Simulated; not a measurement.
Run on Os (P-3m1, 2 atoms in the cell): relaxation of the atoms.

Method: PBE (plane waves, PAW).

The change in words: one atom moved by 0.15 angstrom; relax: default → atoms; relax.f_tol: default → 0.2 eV/Å. Reference geometry:
```
CELL_PARAMETERS angstrom
      1.35817    -2.35243     0.00000
      1.35817     2.35243     0.00000
      0.00000     0.00000     4.29840
ATOMIC_POSITIONS crystal
  Os 0.33333 0.66667 0.25000
  Os 0.66667 0.33333 0.75000
```

Reference input (self-consistent single point, DFT, PBE, plane waves, default PAW files): basis.ecutwfc = 420 eV; kpoints.mp_grid.grid = 14 14 8; hamiltonian.xc = pbe; hamiltonian.pseudopotentials = {kind: paw} (the program's default PAW files); scf.occupations.method = fermi_dirac; scf.occupations.width = 0.1 eV. This run's input differs from it in these lines:

Input for the program:
```diff
@@ -6,4 +6,4 @@
   atoms:
-    - { symbol: Os, position: [0.33333333, 0.66666667, 0.25000000] }
-    - { symbol: Os, position: [0.66666667, 0.33333333, 0.75000000] }
+    - { symbol: Os, position: [0.33333300, 0.66666700, 0.28489700] }
+    - { symbol: Os, position: [0.66666700, 0.33333300, 0.75000000] }
 basis:
@@ -21,2 +21,4 @@
     width: 0.1
+relax:
+  f_tol: 0.2
 output:
```

Output (repeated stretches shortened):

```
   [... SCF lines of the steps left out ...]
relax step   1: F+E_penalty+E_count = -22768.83418589 eV  Δ(F+E_penalty+E_count) = +0.000e0 eV  max|allowed force component| = 3.076e0 eV/Å  Δτ_max = 0.0000 Å  (6 SCF iters, dr2 threshold 1.00e-4 eV, accepted)
relax step   2: F+E_penalty+E_count = -22768.97241781 eV  Δ(F+E_penalty+E_count) = -1.382e-1 eV  max|allowed force component| = 1.848e0 eV/Å  Δτ_max = 0.1218 Å  (6 SCF iters, dr2 threshold 1.00e-4 eV, accepted)
relax step   3: F+E_penalty+E_count = -22769.05768989 eV  Δ(F+E_penalty+E_count) = -8.527e-2 eV  max|allowed force component| = 6.091e-3 eV/Å  Δτ_max = 0.0467 Å  (6 SCF iters, dr2 threshold 1.00e-4 eV, accepted)
relax step   4: F+E_penalty+E_count = -22769.05768989 eV  Δ(F+E_penalty+E_count) = -9.168e-10 eV  max|allowed force component| = 6.116e-3 eV/Å  Δτ_max = 0.0000 Å  (6 SCF iters, accepted)
the relaxation is at rest under the 12 symmetry operations that the run kept from its start: a minimum is not shown …
Stability not checked: this state was not tested for a lower state beside it, because too few of the mixer's solves of this state at the end of the SCF gave a …
Free energy (F): -22769.057690 eV
Internal energy: -22769.014904 eV  (E = F + TS)
E sigma→0 (E₀):  -22769.036297 eV
Entropy (-TS):   -0.042786 eV (-21.393 meV/atom)
Fermi energy:    26.622762 eV
--- Forces (eV/Å), atoms counted from 1 ---
  atom   1  Os    -0.00000000     0.00000000     0.00611626
   [... lines left out ...]
--- Relaxed structure (4 steps of the walk, 4 accepted, 0 SCFs on fresh bases) ---
  F+E_penalty+E_count = -22769.05768989 eV   max|allowed force component| = 6.116e-3 eV/Å
  atoms:
    - { symbol: Os, position: [0.33333333333333337, 0.6666666666666666, 0.2674113649969126] }
    - { symbol: Os, position: [0.6666666666666666, 0.33333333333333337, 0.7674856350030873] }
```

The run converged.  The full log also holds: “iter 4 did not close the SCF: its close was put off for the readings that it lacked (scf_convergence_deferred on its scf_iter line)”. The full log also holds: “iter 2 did not close the SCF: its close was put off for the readings that it lacked (scf_convergence_deferred on its scf_iter line)”.

Summary of the result:
- Free energy E − TS (on the zero of these files) = -22769.0577 eV
- Fermi level (on the code's own zero) = 26.62 eV
- Pressure = 17.08 GPa
- Largest force (vector length) = 0.006 eV/Å
- Relaxation steps = 4

The starting cell has typed, rounded lattice constants, without a prior relaxation at this level. Its lattice was rescaled by up to half a per cent. For this run, on top of that: one atom moved by 0.15 angstrom. Spin polarisation is off. The relaxation keeps the symmetry of its start, so its end need not be a minimum. The program's pressure includes its estimate of the finite-basis (Pulay) stress.
